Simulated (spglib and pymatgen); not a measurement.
A powder of Zn2SeS is trigonal.

Simulated powder pattern, Mo Kα, λ = 0.71073 Å (kinematic, ideal powder, no thermal factors, no anomalous dispersion; the 18 strongest lines at most, above 1 %, up to 2θ = 45°):

```json
[
 {"2θ (°)": "6.38", "I/Imax (%)": "5.2"},
 {"2θ (°)": "12.24", "I/Imax (%)": "4.7"},
 {"2θ (°)": "12.79", "I/Imax (%)": "100"},
 {"2θ (°)": "16.11", "I/Imax (%)": "4.4"},
 {"2θ (°)": "19.23", "I/Imax (%)": "3.8"},
 {"2θ (°)": "20.95", "I/Imax (%)": "38"},
 {"2θ (°)": "20.96", "I/Imax (%)": "39"},
 {"2θ (°)": "24.63", "I/Imax (%)": "49"},
 {"2θ (°)": "29.81", "I/Imax (%)": "13"},
 {"2θ (°)": "32.55", "I/Imax (%)": "4.6"},
 {"2θ (°)": "32.55", "I/Imax (%)": "5.0"},
 {"2θ (°)": "32.56", "I/Imax (%)": "10"},
 {"2θ (°)": "36.71", "I/Imax (%)": "6.1"},
 {"2θ (°)": "36.72", "I/Imax (%)": "19"},
 {"2θ (°)": "39.04", "I/Imax (%)": "13"},
 {"2θ (°)": "42.65", "I/Imax (%)": "3.5"},
 {"2θ (°)": "42.66", "I/Imax (%)": "3.8"},
 {"2θ (°)": "44.72", "I/Imax (%)": "6.3"}
]
```

Question: What lattice and cell parameters give these lines?

Answer: Centring R, a = b = 3.907 Å, c = 19.151 Å, α = β = 90.00°, γ = 120.00°. Lines: 6.38° (0003), 12.24° (1 0 -1 1), 12.79° (0 1 -1 2)+(0006), 16.11° (0 1 -1 5), 19.23° (1 0 -1 7)+(0009), 20.95° (0 1 -1 8), 20.96° (1 1 -2 0), 24.63° (1 1 -2 6)+(2 0 -2 2), 29.81° (2 0 -2 8), 32.55° (0 1 -1 14), 32.55° (0 2 -2 10), 32.56° (1 2 -3 2), 36.71° (1 0 -1 16), 36.72° (1 2 -3 8)+(3 0 -3 0), 39.04° (2 1 -3 10)+(3 0 -3 6), 42.65° (0 2 -2 16), 42.66° (2 2 -4 0), 44.72° (3 1 -4 2)+(2 2 -4 6). The structure behind the pattern has space group R3m, hexagonal axes (No. 160); the lines alone need not fix it.

Structure: Materials Project mp-1215446, relaxed with DFT. (spglib and pymatgen; tolerance 0.01 Å.)
